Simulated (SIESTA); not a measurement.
Input and output of a self-consistent single point for PbO (P1, 8 atoms in the cell) (SIESTA)

Computed with GGA PBEsol, numerical atomic orbitals DZP, PseudoDojo PBEsol standard norm-conserving potentials (rewritten from UPF to PSML) (SIESTA 5.4.2).

Input:

```
# files in the folder: Pb.psml O.psml (PseudoDojo PBEsol standard)
SystemName  PbO
SystemLabel siesta

NumberOfAtoms                8
NumberOfSpecies              2
%block ChemicalSpeciesLabel
  1 82 Pb
  2 8 O
%endblock ChemicalSpeciesLabel
LatticeConstant              1.0 Bohr
%block LatticeVectors
    10.943007145    0.000000000    0.000000000
     0.000000000   11.253545839    0.000000000
     0.000000000    0.000000000   10.302219914
%endblock LatticeVectors
AtomicCoordinatesFormat      Bohr
%block AtomicCoordinatesAndAtomicSpecies
     5.333654512    3.009580778    7.799501630  1
     5.681970429    8.072776122    2.656066827  1
     0.201603021    3.079724129    2.508477225  1
    10.607593033    8.213524220    7.626115269  1
     1.259200889    4.227236945    9.038168437  2
     9.729132192    6.937394629    3.677779185  2
     4.227228945    4.450518548    3.823246530  2
     6.731645560    7.023416733    9.005211635  2
%endblock AtomicCoordinatesAndAtomicSpecies

XC.functional                GGA
XC.authors                   PBEsol
PAO.BasisSize                DZP
PAO.EnergyShift              0.01 Ry
MeshCutoff                   300 Ry
%block kgrid.MonkhorstPack
    3   0   0  0.0
    0   3   0  0.0
    0   0   3  0.0
%endblock kgrid.MonkhorstPack
OccupationFunction           FD
ElectronicTemperature        116.05 K

MaxSCFIterations             150
SCF.Mixer.Method             Pulay
SCF.Mixer.Weight             0.1
SCF.Mixer.History            8
SCF.DM.Tolerance             1.0E-05
Diag.ParallelOverK           true
WriteForces                  true
Charge.Mulliken              end
```

Output, abridged:

```
reinit: Reading from file input.fdf

reinit: System Name: PbO
reinit: System Label: siesta

coor:   Atomic-coordinates input format  =     Cartesian coordinates
coor:                                            (in Bohr units)

siesta: Atomic coordinates (Bohr) and species
siesta:      5.33365   3.00958   7.79950  1        1
siesta:      5.68197   8.07278   2.65607  1        2
siesta:      0.20160   3.07972   2.50848  1        3
siesta:     10.60759   8.21352   7.62612  1        4
siesta:      1.25920   4.22724   9.03817  2        5
siesta:      9.72913   6.93739   3.67778  2        6
siesta:      4.22723   4.45052   3.82325  2        7
siesta:      6.73165   7.02342   9.00521  2        8

siesta: System type = bulk

initatomlists: Number of atoms, orbitals, and projectors:      8   124   156

siesta: ******************** Simulation parameters ****************************
redata: Spin configuration                          = none
redata: Time-Reversal Symmetry                      = T
redata: Number of Atomic Species                    =        2
redata: Mesh Cutoff                                 =   300.0000 Ry
redata: Net charge of the system                    =     0.0000 |e|
redata: Min. number of SCF Iter                     =        0
redata: Max. number of SCF Iter                     =      150
redata: SCF convergence failure will abort job
redata: SCF mix quantity                            = Hamiltonian
redata: Mix DM or H after convergence               =   F
redata: Recompute H after scf cycle                 =   F
redata: Mix DM in first SCF step                    =   T
redata: No kicks to SCF
redata: DM Mixing Weight for Kicks                  =     0.5000
redata: Require Harris convergence for SCF          =   F
redata: Harris energy tolerance for SCF             =     0.000100 eV
redata: Require DM convergence for SCF              =   T
   [... lines left out ...]
diag: Parallel distribution                         =     1 x     1
diag: Used triangular part                          = Lower
diag: Absolute tolerance                            =  0.100E-15
diag: Orthogonalization factor                      =  0.100E-05
diag: Memory factor                                 =  1.0000

superc: Internal auxiliary supercell:     5 x     3 x     3  =      45
superc: Number of atoms, orbitals, and projectors:    360   5580   7020

                        Single-point calculation

superc: Internal auxiliary supercell:     5 x     3 x     3  =      45
superc: Number of atoms, orbitals, and projectors:    360   5580   7020

outcell: Unit cell vectors (Ang):
        5.790790    0.000000    0.000000
        0.000000    5.955120    0.000000
        0.000000    0.000000    5.451700

outcell: Cell vector modules (Ang)   :    5.790790    5.955120    5.451700
outcell: Cell angles (23,13,12) (deg):     90.0000     90.0000     90.0000
outcell: Cell volume (Ang**3)        :    188.0011
new_DM -- step:     1
Initializing Density Matrix...

Attempting to read DM from file... Failed...
DM filled with atomic data:

InitMesh: MESH = 64 x 64 x 60 = 245760
InitMesh: Mesh cutoff (required, used) =   300.000   319.213 Ry

stepf: Fermi-Dirac step function
        iscf     Eharris(eV)        E_KS(eV)     FreeEng(eV)     dDmax    Ef(eV) dHmax(eV)
   scf:    1    -9361.762851    -9371.256351    -9371.256351  0.415844 -5.673154 11.226924
   scf:    2    -9384.011881    -9378.228835    -9378.228835  0.049143 -4.991929  6.837950
   scf:    3    -9383.550129    -9382.942162    -9382.942162  0.080473 -3.975148  1.742958
   scf:    4    -9376.013481    -9380.796159    -9380.796159  0.107940 -4.899292  5.593971
   scf:    5    -9384.226924    -9383.234281    -9383.234281  0.056991 -4.428740  0.822872
   scf:    6    -9383.286687    -9383.289274    -9383.289274  0.030476 -4.414441  0.329733
   [... 3 lines left out ...]
   scf:   10    -9383.292972    -9383.292961    -9383.292961  0.001825 -4.404859  0.023579
   scf:   11    -9383.292976    -9383.292987    -9383.292987  0.000318 -4.405069  0.007613
   scf:   12    -9383.292994    -9383.292992    -9383.292992  0.000144 -4.404070  0.001918
   scf:   13    -9383.292993    -9383.292992    -9383.292992  0.000119 -4.403402  0.000262
   scf:   14    -9383.292992    -9383.292992    -9383.292992  0.000003 -4.403375  0.000238
SCF Convergence by DM+H criterion
max |DM_out - DM_in|         :     0.0000028122
max |H_out - H_in|      (eV) :     0.0002382304
SCF cycle converged after 14 iterations

Using DM_out to compute the final energy and forces

siesta: E_KS(eV) =            -9383.2930

siesta: E_KS - E_eggbox =     -9383.2930

siesta: Atomic forces (eV/Ang):
     1   -0.660454    1.115278   -0.137602
     2    0.346007    0.675247   -0.038348
     3    0.372549    0.226344    0.773553
     4    0.199155   -0.758540    0.370106
     5    0.378790    0.376867   -0.978734
     6   -0.168420    0.099250    0.107910
     7   -0.397089   -1.240867    0.420275
     8   -0.074723   -0.496611   -0.519725
   Tot   -0.004185   -0.003032   -0.002565
   Max    1.240867
   Res    0.559249    sqrt( Sum f_i^2 / 3N )
   Max    1.240867    constrained

Stress tensor Voigt[x,y,z,yz,xz,xy] (kbar):       43.10       32.28       25.87        1.91        3.00       -8.47
(Free)E + p*V (eV/cell)    -9387.2533
Target enthalpy (eV/cell)    -9383.2930

siesta: Program's energy decomposition (eV):
siesta: Ebs     =     -1264.400820
siesta: Eions   =     11528.981649
siesta: Ena     =      1085.613347
siesta: Ekin    =      4942.015545
siesta: Enl     =     -1386.946527
siesta: Eso     =         0.000000
siesta: Edftu   =         0.000000
siesta: DEna    =        47.547237
siesta: DUscf   =         3.631534
siesta: DUext   =         0.000000
siesta: Ex      =     -2368.720884
siesta: Ec      =      -177.451594
siesta: Exc     =     -2546.172478
siesta: Eharris =     -9383.292992
siesta: Etot    =     -9383.292992
siesta: FreeEng =     -9383.292992

siesta: Atomic forces (eV/Ang):
siesta:      1   -0.660454    1.115278   -0.137602
siesta:      2    0.346007    0.675247   -0.038348
siesta:      3    0.372549    0.226344    0.773553
siesta:      4    0.199155   -0.758540    0.370106
siesta:      5    0.378790    0.376867   -0.978734
siesta:      6   -0.168420    0.099250    0.107910
siesta:      7   -0.397089   -1.240867    0.420275
siesta:      8   -0.074723   -0.496611   -0.519725
siesta: ----------------------------------------
   [... lines left out ...]
siesta: Cell volume =        188.001053 Ang**3
siesta:         -33.75077176        -12.63551063  kBar
   [... lines left out ...]
              2.005   2.003   1.998   2.003   1.999   0.054   0.071   0.084

              0.068   0.077
   4 13.555   1.788   0.052   0.459   0.385   0.382   0.042   0.043   0.046
              2.005   2.003   1.998   2.003   2.000   0.057   0.066   0.086

              0.062   0.078

Species: O
Atom  Qatom  Qorb
               2s      2s      2py     2pz     2px     2py     2pz     2px
               3Pdxy   3Pdyz   3Pdz2   3Pdxz   3Pdx2-y2
   5  6.424   1.722   0.052   1.649   1.615   1.631  -0.094  -0.081  -0.092
              0.003   0.004   0.006   0.004   0.004
   6  6.444   1.729   0.046   1.650   1.641   1.656  -0.103  -0.098  -0.101
              0.004   0.004   0.006   0.004   0.005
   7  6.440   1.722   0.049   1.627   1.651   1.658  -0.090  -0.101  -0.098
              0.004   0.004   0.005   0.003   0.005
   8  6.436   1.726   0.049   1.636   1.643   1.651  -0.095  -0.097  -0.098
              0.004   0.004   0.006   0.004   0.005

mulliken: Qtot =       80.000

Mulliken Atomic Populations:
Atom #   charge [q] valence [e]  Species
     1     0.436515   13.563485  Pb
     2     0.427355   13.572645  Pb
     3     0.434542   13.565458  Pb
     4     0.445281   13.554719  Pb
     5    -0.423940    6.423940  O
     6    -0.443842    6.443842  O
     7    -0.440155    6.440155  O
     8    -0.435756    6.435756  O
 Total    -0.000000
```

The run converged in 14 iterations.

The starting cell comes from a database of computed structures (which also holds hypothetical and non-ambient phases and stackings), without a prior relaxation at this level. Its atoms were displaced at random from the sites of space group no. 29. Values carry the incompleteness of an atom-centred basis. With a pressure of about -3 GPa the cell is away from its equilibrium volume at this level. Forces in this geometry exceed 1 eV/Å.
